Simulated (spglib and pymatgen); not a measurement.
Simulated powder pattern, Cu Kα1, λ = 1.54056 Å (kinematic, ideal powder, no thermal factors, no anomalous dispersion; the 14 strongest lines at most, above 1 %, up to 2θ = 90°):

| 2θ (°) | I/Imax (%) |
|---|---|
| 20.79 | 41 |
| 23.89 | 44 |
| 23.94 | 87 |
| 28.85 | 46 |
| 28.91 | 46 |
| 28.92 | 46 |
| 30.29 | 100 |
| 30.31 | 50 |
| 35.01 | 33 |
| 38.84 | 18 |
| 41.83 | 56 |
| 41.84 | 56 |
| 41.92 | 56 |
| 42.32 | 18 |

To which candidate does the pattern belong?
(A) TmAlCo, Amm2 (No. 38), a = 8.3780 Å, b = 5.3679 Å, c = 9.1301 Å, α = β = γ = 90.00°
(B) TmAlFe, Amm2 (No. 38), a = 8.5085 Å, b = 5.3276 Å, c = 9.2672 Å, α = β = γ = 90.00°
(C) Tm4(Al8Pt3)3, P-1 (No. 2), a = 7.4638 Å, b = 7.4654 Å, c = 13.0408 Å, α = 79.07°, β = 84.54°, γ = 60.12°

C, Tm4(Al8Pt3)3, P-1 (No. 2), a = 7.4638 Å, b = 7.4654 Å, c = 13.0408 Å, α = 79.07°, β = 84.54°, γ = 60.12°

Other candidates: TmAlFe, DFT-relaxed, Materials Project mp-1216664; TmAlCo, DFT-relaxed, Materials Project mp-1216791.

The structure is the DFT-relaxed one (GGA, GGA+U or r2SCAN) of Materials Project entry mp-1207999. Analysis: spglib and pymatgen, 0.01 Å.
